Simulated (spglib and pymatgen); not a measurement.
Simulated powder pattern, Cu Kα, λ = 1.54184 Å (kinematic, ideal powder, no thermal factors, no anomalous dispersion; the 14 strongest lines at most, above 1 %, up to 2θ = 90°):

```json
[
 {"2θ (°)": "17.03", "I/Imax (%)": "100"},
 {"2θ (°)": "27.43", "I/Imax (%)": "96"},
 {"2θ (°)": "28.30", "I/Imax (%)": "39"},
 {"2θ (°)": "28.35", "I/Imax (%)": "12"},
 {"2θ (°)": "33.26", "I/Imax (%)": "29"},
 {"2θ (°)": "34.46", "I/Imax (%)": "15"},
 {"2θ (°)": "36.20", "I/Imax (%)": "32"},
 {"2θ (°)": "37.13", "I/Imax (%)": "17"},
 {"2θ (°)": "38.22", "I/Imax (%)": "33"},
 {"2θ (°)": "45.20", "I/Imax (%)": "21"},
 {"2θ (°)": "47.91", "I/Imax (%)": "14"},
 {"2θ (°)": "50.16", "I/Imax (%)": "14"},
 {"2θ (°)": "50.31", "I/Imax (%)": "12"},
 {"2θ (°)": "52.91", "I/Imax (%)": "12"}
]
```

Task: Pick the candidate that matches the pattern.
(A) SrCuH6O5, P2/c (No. 13), a = 5.4674 Å, b = 6.2967 Å, c = 7.9773 Å, α = γ = 90.00°, β = 107.79°
(B) SrZnH6O5, P-1 (No. 2), a = 6.2538 Å, b = 6.3622 Å, c = 7.8267 Å, α = 74.55°, β = 66.58°, γ = 72.30°
(C) Sr2B5H2O11, C2 (No. 5), a = 10.2766 Å, b = 8.1581 Å, c = 6.4088 Å, α = γ = 90.00°, β = 127.45°
(D) SrCu3(SnO3)4, Im-3 (No. 204), a = b = c = 7.8004 Å, α = β = γ = 90.00°

Result: A, SrCuH6O5, P2/c (No. 13), a = 5.4674 Å, b = 6.2967 Å, c = 7.9773 Å, α = γ = 90.00°, β = 107.79°

Other candidates: SrCu3(SnO3)4, DFT-relaxed, Materials Project mp-17119; Sr2B5H2O11, DFT-relaxed, Materials Project mp-699248; SrZnH6O5, DFT-relaxed, Materials Project mp-707866.

Coordinates from mp-555369 of the Materials Project (computed, not measured). By spglib and pymatgen, symprec 0.01 Å.
